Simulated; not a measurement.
# CaTlSnH (built on the sites of a database entry of CaGaSnH): from the cell to its phonons, part 2 of 2

Aim: the vibrations of CaTlSnH (built on the sites of a database entry of CaGaSnH), their spectra, and whether the structure is stable.

DFT PBEsol, scalar-relativistic, plane waves, norm-conserving pseudopotentials.

So far. Step 4 (Tight relaxation): The largest force component left is 0.66 meV/Å and the pressure is 0.001 GPa, within the tolerances set. The cell now holds 22.75 Å³/atom. The relaxed cell has a = 4.585, c = 4.997 Å (conventional setting).

The structure was built from a prototype and need not be the compound's stable phase.

### 5. Modes at Γ

The zone centre comes first: it holds the modes that light can see, as far as symmetry allows. No field response is asked, since the mesh shows no gap.

input.yaml

```yaml
crystal:
  lattice:
    - [4.5853413084, 0.0, 0.0]
    - [-2.2926706542, 3.9710220581, 0.0]
    - [0.0, 0.0, 4.9969190044]
  atoms:
    - { symbol: Ca, position: [0.3333333333, 0.6666666667, 0.0049668858] }
    - { symbol: Tl, position: [0.0, 0.0, 0.609202018] }
    - { symbol: Sn, position: [0.6666666667, 0.3333333333, 0.4081703467] }
    - { symbol: H, position: [0.0, 0.0, 1.0045607494] }
kpoints:
  mp_grid: { grid: [12, 12, 8] }
hamiltonian:
  xc: pbesol
  pseudopotentials: { kind: nc }
scf:
  occupations: { method: methfessel_paxton, width: 0.2 }
output:
  eigenvalues: true
phonons:
  method: dfpt
```

Launch:

```sh
$ dft run input.yaml --threads 8 --pin off --max-ram 14336MiB --backend cpu --events-out ev --progress --plain --runs-dir out
```

Numbers of over 12 decimals in the logs are rounded to 6 here.

The program printed:

```text
[...]
Crystal: 4 atoms, lattice volume = 90.986 Å³
Basis set: ecut = 979.609905 eV, 6331 PW (Γ), exchange–correlation on 96×96×108 points (8 copies of the dense FFT grid, shifted against one another)
Bands: 23, of which v1, the nominal top of the filled ones, is band 19 counted from 1 (18 counted from 0)
Symmetry: 6 space group operations
k-points: 320 of 1152 (irreducible under 2 space group operations, time reversal used)
[...]
SCF iter   1: F=—  HF=-4860.886163 eV  |F-HF|=—  |Δ(HF+E_count)|=         —  Δρ=4.51e-2  dr2=3.24e0  ethr=3.10e-3  ⟨swp⟩=8.9  Hψ=101479  notcnv=0
automatic band count: the SCF goes on with 27 bands, as 23 were too few: they end inside the smearing window of the response
[...]
SCF iter   2: F=—  HF=-4860.078300 eV  |F-HF|=—  |Δ(HF+E_count)|=   8.08e-1  S|Δr|=    0.00e0  Δρ=2.25e-2  dr2=1.02e0  ethr=3.10e-3  ⟨swp⟩=4.0  Hψ=19705  notcnv=0  defer=546
[...]
SCF iter  11: F=-4859.760596 eV  HF=-4859.760596 eV  |F-HF|=1.82e-12  |Δ(HF+E_count)|=  1.55e-11  S|Δr|=    0.00e0  Δρ=8.34e-8  dr2=5.37e-12  ethr=1.00e-12  ⟨swp⟩=14.4  Hψ=53401  notcnv=0
SCF 1 converged in 11 iterations: F = -4859.760596 eV  dr2 = 5.37e-12
DFPT response loops at Γ: preconditioner auto → Kerker (q_TF=auto, 2.359 Å⁻¹) (partly filled bands, converged f_vac=0.000); β = 1.00, the filter's whole step (`scf.mixing.beta` (0.50) is not read by the response loops under this deck's `scf.mixing.preconditioner`; to damp them name `kerker` or `kerker_dos`, under which they read `scf.mixing.beta`, and type it under 1.00, their step now; both keys bind the ground state too); Broyden in place of MSR1
SCF converged after 11 iterations
[...]
Free energy (F): -4859.760596 eV
[...]
Internal energy: -4859.760958 eV  (E = F + TS)
E sigma→0 (E₀):  -4859.760686 eV
Entropy (-TS):   0.000362 eV (0.091 meV/atom)
Fermi energy:    9.378774 eV
[...]
--- Band table (eV; the first three rows and the last of 320) ---
  k-point 0: bands = [... 15 lower, 5.0025, 6.7151, 8.7138, 8.7138, 10.1500, 11.7367, 11.8080, 11.8080, ... 4 higher]
  k-point 1: bands = [... 15 lower, 4.4765, 7.1321, 8.7994, 8.7994, 10.3194, 11.5247, 11.5247, 11.9161, ... 4 higher]
  k-point 2: bands = [... 15 lower, 3.5976, 7.7518, 9.0458, 9.0458, 10.5519, 11.1139, 11.1139, 11.7957, ... 4 higher]
  k-point 319: bands = [... 15 lower, 2.8814, 4.6454, 6.6507, 7.2849, 10.4874, 11.3922, 12.1523, 12.4094, ... 4 higher]
--- Phonons (Γ-DFPT): 8 representative perturbations + reference, on 320 of 1152 k-points (Σ response iterations 30) ---
  k mesh reduced under 2 symmetry operations, with k and −k counted as one. Each operation leaves every solved perturbation unchanged. A smaller set is not used because it would not reduce the number of displacements times k-points to solve
  ASR residual: 5.585e-5 → 0.000e0 eV/Å²; symmetrization residual: 6.115e-6 eV/Å²
  ASR residual per site (eV/Å²): 1.10e-5 5.59e-5 1.60e-5 1.17e-5
  Γ frequencies (cm⁻¹): 0.00 0.00 0.00 96.81 96.81 101.28 120.97 144.92 144.92 287.58 287.58 1005.75
  non-analytic LO–TO correction: not included (Born effective charges unavailable; polar crystals: no LO–TO splitting at Γ)
```

Run time: 73 s. Hardware: 8 threads of AMD EPYC 9R45, shared host; peak memory 6.9 GiB; 9.2 min of CPU time.

This step gave:

```yaml
sum_rule_residual_before_enforcement: 5.59e-5 eV/Å²
point_group: 3m
highest_optical_mode_at_the_zone_centre_no_lo_to_term: 1006 cm⁻¹
lowest_optical_zone_centre_mode: 96.81 cm⁻¹
```

Patterns of degenerate modes are one choice out of their space. The modes at Γ (shares of kinetic energy by element, %):

```csv
mode,frequency (cm⁻¹),symmetry,Ca %,Tl %,Sn %,H %
1,0.0,acoustic,11,56,33,0
2,0.0,acoustic,11,56,33,0
3,0.0,acoustic,11,56,33,0
4,96.8,E,87,4,7,2
5,96.8,E,87,4,7,2
6,101.3,A1,13,44,43,0
7,121.0,A1,76,0,24,0
8,144.9,E,1,40,57,2
9,144.9,E,1,40,57,2
10,287.6,E,1,0,3,96
11,287.6,E,1,0,3,96
12,1005.8,A1,0,0,0,100
```

Displacements in mode 4 (96.8 cm⁻¹), the largest set to 1:
```
Ca1 -0.23  0.94  0.00
Tl2  0.02 -0.09  0.00
Sn3  0.04 -0.16  0.00
H4   0.25 -1.00  0.00
```

Displacements in mode 6 (101.3 cm⁻¹), the largest set to 1:
```
Ca1  0.00  0.00 -0.94
Tl2  0.00  0.00  0.76
Sn3  0.00  0.00 -1.00
H4   0.00  0.00  0.49
```

Before it was imposed, the acoustic sum rule was missed by 5.6e-5 eV/Å². Small misses are needed for a sound result but don't prove that mesh and cutoff are converged. The lowest optical mode is real, 96.8 cm⁻¹.

### 6. Phonons on a q mesh

Stability and thermal properties need the whole zone. Linear response on a 3×3×2 q mesh gives force constants as far as a supercell of that size would.

input.yaml: that of step 5 with these lines changed.

```diff
@@ -21 +21,9 @@
   method: dfpt
+  qmesh: [3, 3, 2]
+  temperatures: { t_max: 1000, t_step: 50 }
+  qpath:
+    path:
+      - [[0.0, 0.0, 0.0], [0.5, 0.0, 0.0], [0.33333333, 0.33333333, 0.0], [0.0, 0.0, 0.0], [0.0, 0.0, 0.5], [0.5, 0.0, 0.5], [0.33333333, 0.33333333, 0.5], [0.0, 0.0, 0.5]]
+      - [[0.5, 0.0, 0.5], [0.5, 0.0, 0.0]]
+      - [[0.33333333, 0.33333333, 0.5], [0.33333333, 0.33333333, 0.0]]
+    npoints: 10
```

The program printed:

```text
Warning: phonons: the dynamical matrix that this run interpolates holds no multipole term above the dipole-dipole one, and a site of this crystal is no centre of inversion, so its interpolated transverse optical and acoustic branches and sound speeds can stay off near Gamma, and the density of states and the thermodynamics with them. What a run solves at a wave vector of phonons.qpoints, Gamma apart, where the deck admits one, is free of this, and under fd what a larger phonons.supercell samples
[...]
Crystal: 4 atoms, lattice volume = 90.986 Å³
Basis set: ecut = 979.609905 eV, 6331 PW (Γ), exchange–correlation on 96×96×108 points (8 copies of the dense FFT grid, shifted against one another)
Bands: 23, of which v1, the nominal top of the filled ones, is band 19 counted from 1 (18 counted from 0)
Symmetry: 6 space group operations
k-points: 131 of 1152 (time reversal used)
[...]
SCF iter   1: F=—  HF=-4860.886253 eV  |F-HF|=—  |Δ(HF+E_count)|=         —  Δρ=4.52e-2  dr2=3.24e0  ethr=3.10e-3  ⟨swp⟩=9.0  Hψ=41692  notcnv=0
[...]
SCF iter  11: F=-4859.760596 eV  HF=-4859.760596 eV  |F-HF|=3.64e-12  |Δ(HF+E_count)|=  1.82e-11  S|Δr|=    0.00e0  Δρ=8.24e-8  dr2=5.32e-12  ethr=1.00e-12  ⟨swp⟩=14.3  Hψ=21961  notcnv=0
SCF 1 converged in 11 iterations: F = -4859.760596 eV  dr2 = 5.32e-12
[...]
SCF iter  10: F=-4859.760596 eV  HF=-4859.760596 eV  |F-HF|=1.82e-12  |Δ(HF+E_count)|=  4.55e-12  S|Δr|=    0.00e0  Δρ=1.28e-8  dr2=6.72e-14  ethr=1.00e-12  ⟨swp⟩=3.4  Hψ=6544  notcnv=0
SCF 2 converged in 10 iterations: F = -4859.760596 eV  dr2 = 6.72e-14
phonons: the bands overlap, so this run is a metal and interpolates without the dipole-dipole term. If the crystal is really an insulator or semiconductor, its LO-TO splitting is missing
NSCF: frozen V_eff on 131 k-points
[...]
DFPT response loops at q = (0, 0, 0) (fractional): preconditioner auto → Kerker (q_TF=auto, 2.359 Å⁻¹) (partly filled bands, converged f_vac=0.000); β = 1.00, the filter's whole step (`scf.mixing.beta` (0.50) is not read by the response loops under this deck's `scf.mixing.preconditioner`; to damp them name `kerker` or `kerker_dos`, under which they read `scf.mixing.beta`, and type it under 1.00, their step now; both keys bind the ground state too); Broyden in place of MSR1
[...]
SCF converged after 11 iterations
[...]
Free energy (F): -4859.760596 eV
[...]
Internal energy: -4859.760958 eV  (E = F + TS)
E sigma→0 (E₀):  -4859.760686 eV
Entropy (-TS):   0.000362 eV (0.091 meV/atom)
Fermi energy:    9.378774 eV
[...]
--- Band table (eV; the first three rows and the last of 131) ---
  k-point 0: bands = [... 15 lower, 5.0025, 6.7151, 8.7138, 8.7138, 10.1500, 11.7367, 11.8080, 11.8080, ... 4 higher]
  k-point 1: bands = [... 15 lower, 4.4765, 7.1321, 8.7994, 8.7994, 10.3194, 11.5247, 11.5247, 11.9161, ... 4 higher]
  k-point 2: bands = [... 15 lower, 3.5976, 7.7518, 9.0458, 9.0458, 10.5519, 11.1139, 11.1139, 11.7957, ... 4 higher]
  k-point 130: bands = [... 15 lower, 2.2979, 4.5823, 6.2993, 7.1746, 10.0040, 11.9460, 12.1354, 12.2909, ... 4 higher]
--- Phonons (Γ-DFPT): 8 representative perturbations + reference (Σ response iterations 23) ---
  ASR residual: 3.419e-5 → 0.000e0 eV/Å²; symmetrization residual: 1.626e-6 eV/Å²
  ASR residual per site (eV/Å²): 1.16e-5 3.42e-5 1.73e-5 1.88e-5
[...]
--- Phonons (arbitrary-q DFPT): 6 irreducible q on the 3×3×2 mesh ---
  q = [0.0000, 0.0000, 0.0000] (star 1, of the zone-centre solve; hermiticity 4.93e-7, symmetrization 3.04e-14): -0.00 -0.00 0.00 96.82 96.82 101.28 120.97 144.92 144.92 287.57 287.57 1005.75
  q = [0.0000, 0.0000, -0.5000] (star 1, 8 solved perturbations in 1804 linear systems a pass and spin channel, the states on 320 of 1152 k-point pairs; hermiticity 1.40e-7, symmetrization 1.89e-11, the responses' own estimated error 1.2e-5 eV/Å²): 43.33 43.33 55.78 87.27 87.27 106.01 141.65 153.48 153.48 357.94 357.94 1112.18
  q = [0.0000, 0.3333, 0.0000] (star 6, 12 solved perturbations on 624 of 1152 k-point pairs; hermiticity 2.14e-7, symmetrization 3.15e-9, the responses' own estimated error 1.2e-5 eV/Å²): 28.47 28.83 45.97 78.53 94.14 102.76 125.74 156.14 157.59 300.18 415.98 1036.73
[...]
sum rule: each row above includes the acoustic sum rule's correction from the zone centre's row sums; it moved no ω² by more than (2.25 cm⁻¹)²
  mesh force constants: q→R imaginary residual 2.32e-16; ASR residual 3.419e-5 → 0.000e0 eV/Å²; symmetrization residual 5.329e-15 eV/Å²
  interpolated dispersion: 93 rows × 12 modes
  density of states and harmonic sums: on the 18×18×14 q-mesh, interpolated from the force constants of a 3×3×2 supercell (no non-analytic term)
  largest difference from the sums on the solved wave vectors: F 4.05e-2 eV, S 5.13e-5 and C_V 1.24e-5 eV/K
  zero-point energy: 0.157528 eV/cell   skipped modes (ω ≤ 0): 128, of them read as no rigid motion or as one in doubt: 125 (2.903e-1 modes/cell left out, lowest -15.85 cm⁻¹)   left out of the sums: 2.43e-2 of the cell's modes: C_V's classical limit lies that fraction below 3 k_B per atom; for a crystal, a wire or a layer, F and S can be off by more, and a phonons.interpolated_qmesh denser along its periods is the remedy for the sampling
```

It took 9.5 min on 8 threads; peak memory 8.5 GiB.

Numbers from this step:

```
sum-rule residual before enforcement                    : 3.42e-5 eV/Å²
lowest frequency on the path                            : -15.85 cm⁻¹
highest frequency on the path or at a solved wavevector : 1112 cm⁻¹
lowest optical zone-centre mode                         : 96.82 cm⁻¹
lowest mode on the q mesh (acoustic modes at Γ apart)   : 6.79 cm⁻¹
```

Frequencies (cm⁻¹) solved at each irreducible wavevector; negative means imaginary. Frequencies by wavevector, by row:

```csv
q in reciprocal lattice units,star,mode 1,mode 2,mode 3,mode 4,mode 10,mode 11,mode 12
0 0 0,1,0,0,0,96.8,287.6,287.6,1006
0 0 -0.5,1,43.3,43.3,55.8,87.3,357.9,357.9,1112
0 0.3333 0,6,28.5,28.8,46,78.5,300.2,416,1037
0 0.3333 -0.5,6,18.2,21.6,34.3,88,322.6,334.4,1078
0.3333 0.3333 0,2,6.8,14.1,18.2,80.8,263.9,403.8,1035
0.3333 0.3333 -0.5,2,31.6,36.7,51.5,80.1,337.2,337.5,1054
```

Interpolated from a 3×3×2 q mesh. Phonon branches along the path, in cm⁻¹:

```csv
point,branch 1,branch 2,branch 3,branch 4,branch 9,branch 10,branch 11,branch 12
Γ,0,0,0,97,145,288,288,1006
halfway,25,31,46,85,159,306,384,1029
M,-14,33,52,68,157,284,439,1042
halfway,-10,25,37,77,156,275,421,1038
K,7,14,18,81,153,264,404,1035
halfway,22,35,47,78,160,305,394,1032
Γ,0,0,0,97,145,288,288,1006
halfway,27,27,39,96,150,324,324,1060
A,43,43,56,87,154,358,358,1112
halfway,27,32,38,91,152,332,338,1090
L,-16,-11,45,83,155,317,334,1064
halfway,15,34,42,82,162,326,337,1059
H,32,37,52,80,166,337,338,1054
halfway,17,30,46,78,156,330,336,1084
A,43,43,56,87,154,358,358,1112
jump to L,-16,-11,45,83,155,317,334,1064
halfway,10,18,34,83,155,310,381,1053
M,-14,33,52,68,157,284,439,1042
jump to H,32,37,52,80,166,337,338,1054
halfway,12,26,36,87,161,302,371,1045
K,7,14,18,81,153,264,404,1035
```

The phonon density of states has structure finer than the step of the table below, so its rows give means over 50 cm⁻¹, whole bins alone (the curve runs from -15 to 1115 cm⁻¹). Peaks (cm⁻¹: height): 25.0: 0.0776, 125.0: 0.0919, 155.0: 0.147, 335.0: 0.0319, 1045.0: 0.0242.

Tetrahedra on a 18×18×14 mesh, mean over bins of 10 cm-1. Interpolated from a 3×3×2 q mesh. Phonon density of states against wavenumber; means over each step:

```csv
wavenumber (cm⁻¹),phonon density of states (1/cm⁻¹/cell)
50,0.0401
100,0.0653
150,0.0504
200,0
250,4.0e-4
300,0.0144
350,0.0179
400,0.00678
450,5.6e-4
500,0
550,0
600,0
650,0
700,0
750,0
800,0
850,0
900,0
950,0
1000,6.4e-4
1050,0.0166
```

The partial phonon density of states has structure finer than the step of the table below, so its rows give means over 50 cm⁻¹, whole bins alone (the curve runs from -24.6 to 1153 cm⁻¹). Peaks (cm⁻¹: height): Ca 93.9: 0.0452; H 331.0: 0.0283, 1049.7: 0.0211; Sn 34.6: 0.0241, 153.2: 0.0529; Tl 34.6: 0.0412, 123.6: 0.0183, 153.2: 0.0222.

Phonopy on the run's constants, 15x15x11 mesh, Gaussian sigma 8.4 cm-1. Interpolated from a 3×3×2 q mesh. Table of partial phonon density of states by wavenumber; means over each step; values in 1/cm⁻¹/cell:

```csv
wavenumber (cm⁻¹),Ca,H,Sn,Tl
50,0.00760,2.8e-4,0.0139,0.0217
100,0.0387,6.7e-4,0.0116,0.0111
150,0.00974,1.7e-4,0.0271,0.0135
200,1.1e-4,1.9e-6,4.6e-4,2.0e-4
250,6.7e-6,6.5e-4,1.2e-5,0
300,1.8e-4,0.0140,1.4e-4,4.0e-6
350,2.6e-4,0.0170,1.6e-4,1.0e-5
400,2.3e-4,0.00643,6.1e-5,1.0e-5
450,3.2e-5,7.8e-4,6.8e-6,1.2e-6
500,0,0,0,0
550,0,0,0,0
600,0,0,0,0
650,0,0,0,0
700,0,0,0,0
750,0,0,0,0
800,0,0,0,0
850,0,0,0,0
900,0,0,0,0
950,0,0,0,0
1000,0,0.00109,0,2.2e-6
1050,8.5e-6,0.0157,0,4.3e-5
1100,4.3e-7,0.00313,0,8.1e-6
```

Symmetry leaves 6 wavevectors to solve. The lowest mode among them, the acoustic zeros apart, lies at q = (0.333, 0.333, 0) and is real, 6.8 cm⁻¹. Between them the interpolated path dips to 16i cm⁻¹.

### 7. Another isotope, element Ca, natural mass 40.078 amu

An isotope changes the mass and not the force constants, so no new electronic calculation is needed; the shifts show which modes move this element.

The same force constants with the mass of Ca changed from 40.078 to 47.953 u (phonopy, no LO-TO term). Both lists are sorted by frequency; levels can cross, so a row need not hold one and the same mode. Modes under 3 cm⁻¹ are left out. Isotope shifts, by row, the first 40 of 45 rows:

```csv
q,rank,natural mass (cm⁻¹),changed mass (cm⁻¹)
0 0 0,4,96.82,89.63
0 0 0,5,96.82,89.63
0 0 0,6,101.3,99.51
0 0 0,7,121,113.8
0 0 0,8,144.9,144.8
0 0 0,9,144.9,144.8
0 0 0,10,287.6,287.3
0 0 0,11,287.6,287.3
0 0 0,12,1006,1006
0 0 -0.5,1,43.33,43.33
0 0 -0.5,2,43.33,43.33
0 0 -0.5,3,55.78,55.78
0 0 -0.5,4,87.27,80.16
0 0 -0.5,5,87.27,80.16
0 0 -0.5,6,106,105.3
0 0 -0.5,7,141.7,130.3
0 0 -0.5,8,153.5,152.8
0 0 -0.5,9,153.5,152.8
0 0 -0.5,10,357.9,357.9
0 0 -0.5,11,357.9,357.9
0 0 -0.5,12,1112,1112
0 0.3333 0,1,28.47,28.28
0 0.3333 0,2,28.83,28.64
0 0.3333 0,3,45.97,45.56
0 0.3333 0,4,78.53,72.91
0 0.3333 0,5,94.14,89.73
0 0.3333 0,6,102.8,96.07
0 0.3333 0,7,125.7,121.7
0 0.3333 0,8,156.1,155
0 0.3333 0,9,157.6,155.5
0 0.3333 0,10,300.2,299.7
0 0.3333 0,11,416,415
0 0.3333 0,12,1037,1037
0 0.3333 -0.5,1,18.23,18.01
0 0.3333 -0.5,2,21.58,21.28
0 0.3333 -0.5,3,34.29,33.87
0 0.3333 -0.5,4,88.02,83.52
0 0.3333 -0.5,5,93.12,86.54
0 0.3333 -0.5,6,119.7,112.7
0 0.3333 -0.5,7,122.7,118.7
```

A mode of this element alone would shift by -8.58 %. The highest zone-centre frequency without the field goes from 1005.8 to 1005.8 cm⁻¹ (+0.0 %). The product of the frequency ratios over all optical modes at Γ is 0.789; the product rule, (m/m′)^(3k/2) (M′/M)^(3/2) with k = 1 such atoms and M the mass of the cell, gives 0.789.

### 8. Isotope substitution, element H, natural mass 1.008 amu

The same for H, from 1.01 to 2.01 u.

The same force constants with the mass of H changed from 1.008 to 2.014 u (phonopy, no LO-TO term). Both lists are sorted by frequency; levels can cross, so a row need not hold one and the same mode. Modes under 3 cm⁻¹ are left out. Isotope shifts, by row, the first 40 of 45 rows:

```csv
q,rank,natural mass (cm⁻¹),changed mass (cm⁻¹)
0 0 0,4,96.82,95.49
0 0 0,5,96.82,95.49
0 0 0,6,101.3,101.2
0 0 0,7,121,121
0 0 0,8,144.9,143.4
0 0 0,9,144.9,143.4
0 0 0,10,287.6,208.8
0 0 0,11,287.6,208.8
0 0 0,12,1006,712.8
0 0 -0.5,1,43.33,43.32
0 0 -0.5,2,43.33,43.32
0 0 -0.5,3,55.78,55.74
0 0 -0.5,4,87.27,87.26
0 0 -0.5,5,87.27,87.26
0 0 -0.5,6,106,106
0 0 -0.5,7,141.7,141.6
0 0 -0.5,8,153.5,153.4
0 0 -0.5,9,153.5,153.4
0 0 -0.5,10,357.9,253.5
0 0 -0.5,11,357.9,253.5
0 0 -0.5,12,1112,787.8
0 0.3333 0,1,28.47,28.45
0 0.3333 0,2,28.83,28.76
0 0.3333 0,3,45.97,45.91
0 0.3333 0,4,78.53,77.67
0 0.3333 0,5,94.14,93.59
0 0.3333 0,6,102.8,102.3
0 0.3333 0,7,125.7,124.8
0 0.3333 0,8,156.1,155.9
0 0.3333 0,9,157.6,157.3
0 0.3333 0,10,300.2,215.6
0 0.3333 0,11,416,300
0 0.3333 0,12,1037,734.7
0 0.3333 -0.5,1,18.23,18.14
0 0.3333 -0.5,2,21.58,21.57
0 0.3333 -0.5,3,34.29,34.24
0 0.3333 -0.5,4,88.02,87.13
0 0.3333 -0.5,5,93.12,92.28
0 0.3333 -0.5,6,119.7,119.5
0 0.3333 -0.5,7,122.7,122.4
```

A mode of this element alone would shift by -29.26 %. The highest zone-centre frequency without the field goes from 1005.8 to 712.8 cm⁻¹ (-29.1 %). The product of the frequency ratios over all optical modes at Γ is 0.355; the product rule, (m/m′)^(3k/2) (M′/M)^(3/2) with k = 1 such atoms and M the mass of the cell, gives 0.356.

### 9. Another isotope, element Sn, natural mass 118.71 amu

The same for Sn, from 118.71 to 123.91 u.

A mode of this element alone would shift by -2.12 %. The highest zone-centre frequency without the field goes from 1005.8 to 1005.7 cm⁻¹ (-0.0 %). The product of the frequency ratios over all optical modes at Γ is 0.958; the product rule, (m/m′)^(3k/2) (M′/M)^(3/2) with k = 1 such atoms and M the mass of the cell, gives 0.958.

### 10. Isotope substitution, element Tl, natural mass 204.38 amu

The same for Tl, from 204.38 to 202.97 u.

A mode of this element alone would shift by +0.35 %. The highest zone-centre frequency without the field goes from 1005.8 to 1005.8 cm⁻¹ (+0.0 %). The product of the frequency ratios over all optical modes at Γ is 1.004; the product rule, (m/m′)^(3k/2) (M′/M)^(3/2) with k = 1 such atoms and M the mass of the cell, gives 1.005.

### 11. Results

```json
{
  "space group after relaxation (within 0.01 Å)": "P3m1",
  "volume per atom": "22.7 Å³",
  "electronic character": "no gap on this mesh",
  "highest optical mode at the zone centre (no LO-TO term)": "1006 cm⁻¹",
  "lowest optical zone-centre mode": "96.8 cm⁻¹",
  "lowest mode on the q mesh (acoustic modes at Γ apart)": "6.8 cm⁻¹",
  "highest frequency on the path or at a solved wavevector": "1112 cm⁻¹",
  "imaginary modes on the 3×3×2 q mesh": "none"
}
```

No mode is imaginary at the 6 irreducible wavevectors solved, but between them the interpolated path dips to 15.8i cm⁻¹, so stability is not settled. The optical modes at Γ span 97 to 1006 cm⁻¹. The highest mode in this list at Γ, 1005.8 cm⁻¹, is mostly motion of H (100 % of the kinetic energy). The interpolated path dips to 16i cm⁻¹ between the solved wavevectors, which may come from the interpolation; a denser q mesh would tell. With no gap, or one that is small against the smearing, the frequencies hang on the k mesh and the smearing, most of all near Kohn anomalies. Spin-orbit coupling is left out, which can matter for the heavy elements here. A phonon run warned that its eigensolver left some bands unconverged in a pass. The starting cell was built on a prototype and not taken from a measurement, so the phase need not exist. These are harmonic frequencies at zero temperature: anharmonic shifts, linewidths and thermal expansion are left out.

[Logs are printed without paths, hosts, clocks, repeated set-up lines and the standing remarks that a program may print on its own settings, such as how far it seeks lower states.]

[Hosts, paths, dates, database ids (printed as entryN), source tags and the programs' standing remarks are cut or masked in the printed files.]
